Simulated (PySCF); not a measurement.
Stepwise substitution at one centre (Ge Br-OCH3). Gas-phase values, no solvent. One relaxed conformer stands for each flexible species; it need not be the lowest. Strings in code marks are SMILES.

The HOMO from two functionals at the same geometries (PBE0-D3(BJ)/def2-SVP), both in PySCF: PBE-D3(BJ)/def2-TZVP and PBE0-D3(BJ)/def2-TZVP. 

```csv
species,PBE0-D3(BJ)/def2-TZVP (eV)
1 of 4 Br replaced by OCH3 (`C[O][Ge]([Br])([Br])[Br]` (C–O–Ge–Br torsion 60°)),-8.63
2 of 4 Br replaced by OCH3,-8.49
3 of 4 Br replaced by OCH3 (`C[O][Ge]([Br])([O]C)[O]C`),-8.37
4 of 4 Br replaced by OCH3 (`[O](C)[Ge]([O]C)([O]C)[O]C`),-8.06
```

What does PBE-D3(BJ)/def2-TZVP give for each?


- 1 of 4 Br replaced by OCH3 (`C[O][Ge]([Br])([Br])[Br]` (C–O–Ge–Br torsion 60°)): -7.16
- 2 of 4 Br replaced by OCH3: -6.94
- 3 of 4 Br replaced by OCH3 (`C[O][Ge]([Br])([O]C)[O]C`): -6.77
- 4 of 4 Br replaced by OCH3 (`[O](C)[Ge]([O]C)([O]C)[O]C`): -6.45
Over these rows, drawn at random from the members with no instability flagged (it was tested for open shells, ions and some series alone), PBE minus PBE0-D3(BJ): mean +1.56 eV, from +1.47 eV to +1.61 eV.
